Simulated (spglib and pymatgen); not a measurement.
**Li₂CuSn₂ structure problem**

A powder of Li₂CuSn₂ is tetragonal.

Simulated powder pattern, Mo Kα, λ = 0.71073 Å (kinematic, ideal powder, no thermal factors, no anomalous dispersion; the 18 strongest lines at most, above 1 %, up to 2θ = 45°):

| 2θ (°) | I/Imax (%) |
|---|---|
| 11.21 | 100 |
| 13.76 | 9.0 |
| 14.04 | 6.7 |
| 18.25 | 61 |
| 18.56 | 32 |
| 21.20 | 15 |
| 21.74 | 35 |
| 25.21 | 5.5 |
| 26.37 | 12 |
| 28.33 | 13 |
| 28.73 | 7.6 |
| 31.71 | 8.1 |
| 32.26 | 22 |
| 34.43 | 8.4 |
| 36.99 | 4.8 |
| 37.64 | 4.6 |
| 39.39 | 5.2 |
| 42.28 | 6.1 |

Question: What lattice and cell parameters give these lines?

Answer: Centring I, a = b = 4.406 Å, c = 19.341 Å, α = β = γ = 90.00°. Lines: 11.21° (103), 13.76° (112), 14.04° (105), 18.25° (116), 18.56° (200), 21.20° (109), 21.74° (213), 25.21° (208), 26.37° (220), 28.33° (219), 28.73° (303), 31.71° (2 0 12), 32.26° (316), 34.43° (323), 36.99° (2 2 12), 37.64° (400)+(1 0 17), 39.39° (413), 42.28° (420)+(2 1 17). The structure behind the pattern has space group I4₁/amd, origin choice 1 (No. 141); the lines alone need not fix it.

Coordinates from mp-1078460 of the Materials Project (computed, not measured). (spglib and pymatgen; tolerance 0.01 Å.)
